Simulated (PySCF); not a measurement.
GeH4Se2, SMILES [GeH2]([SeH])[SeH].

Geometry: PBE0-D3(BJ)/def2-SVP. The structure was generated by enumeration, and PubChem lists no compound with its InChIKey, so it may never have been made. One conformer was computed; it need not be the lowest.

Two levels are set side by side: PBE/def2-TZVP (PySCF) and ωB97X/def2-TZVP (PySCF). Same geometry, gas phase. Differences are taken from unrounded values.

```
quantity                     ωB97X
---------------------------  -----
orbital gap (eV)             10.15
highest occupied level (eV)  -9.18
lowest empty level (eV)       0.97
dipole moment (D)             0.34
mean polarisability (bohr³)   84.4
```

What does PBE give, and how far is it from ωB97X? (Estimate from the structure and the level; the computed values follow.)


```
quantity                       PBE  PBE minus ωB97X
---------------------------  -----  ---------------
orbital gap (eV)              3.97            -6.18
highest occupied level (eV)  -5.82             3.36
lowest empty level (eV)      -1.85            -2.82
dipole moment (D)             0.26            -0.08
mean polarisability (bohr³)   87.9              3.5
```

PBE's occupied levels lie high since its potential decays too fast outside the molecule; exact exchange lowers them and widens the gap. PBE's more diffuse valence density responds more strongly to a field. Differences between two approximate levels are no errors against the true value.

Rough cost on one machine, each run with all the roots and properties that it gave: ωB97X against PBE within a factor of 2.
